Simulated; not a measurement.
Calculation: the program with frozen-core CCSD(T)/def2-TZVPP // PBE0-D4/def2-TZVP.

Input for the program:
```yaml
crystal:
  periodic: [false, false, false]
  atoms:
    - { symbol: O, position_ang: [-1.292221, 0.005313, -0.201516] }
    - { symbol: Si, position_ang: [0.314954, -0.223488, -0.028305] }
    - { symbol: Cl, position_ang: [1.088965, 0.986769, 1.441478] }
    - { symbol: H, position_ang: [-1.607571, 0.873641, -0.457048] }
    - { symbol: H, position_ang: [0.488072, -1.629526, 0.379464] }
    - { symbol: H, position_ang: [1.060521, 0.109714, -1.263762] }
basis:
  gaussian: { orbitals: def2-TZVPP }
correlation:
  method: ccsd_t
```

Output:

```
Functional definition: HF
925 factors; integrals over basis functions are off by at most 1.1e-3 eV
mean field evaluation 1: about -22452.3741 eV, gradient 3.5e1 eV
mean field evaluation 2: about -22452.5531 eV, gradient 3.6e1 eV
mean field evaluation 4: about -22454.9841 eV, gradient 2.5e0 eV
mean field evaluation 8: about -22455.0178 eV, gradient 1.8e-1 eV
mean field evaluation 16: about -22453.9297 eV, gradient 2.3e1 eV
mean field -22455.01792902 eV, -825.2066883338 hartree, gradient 3.2e-6 eV, S^2 0.000000; 0 other end points of the search recorded, 0 dependent functions left out
11 core orbitals not correlated
reference -22455.01792902 eV, -825.2066883338 hartree; 10, 10 occupied and 136, 136 virtual orbitals, 925 factors
second order -15.08649724 eV of doubles, -0.00000000 eV of singles
cycle   1  -15.56440368 eV  change   -4.8e-1 eV  update   7.7e-2
cycle   2  -15.91338739 eV  change   -3.5e-1 eV  update   2.2e-2
cycle   3  -15.98351641 eV  change   -7.0e-2 eV  update   1.1e-2
cycle   4  -15.97568409 eV  change    7.8e-3 eV  update   2.2e-3
cycle   5  -15.97524282 eV  change    4.4e-4 eV  update   9.5e-4
cycle   6  -15.97547979 eV  change   -2.4e-4 eV  update   2.6e-4
cycle   7  -15.97535735 eV  change    1.2e-4 eV  update   9.4e-5
cycle   8  -15.97535673 eV  change    6.2e-7 eV  update   2.7e-5
cycle   9  -15.97536042 eV  change   -3.7e-6 eV  update   8.5e-6
perturbative correction -0.57862775 eV, -0.0212641776 hartree
Total energy: -22471.57191719 eV, -825.8150361782 hartree
```

Cost: very roughly 20 core-seconds.
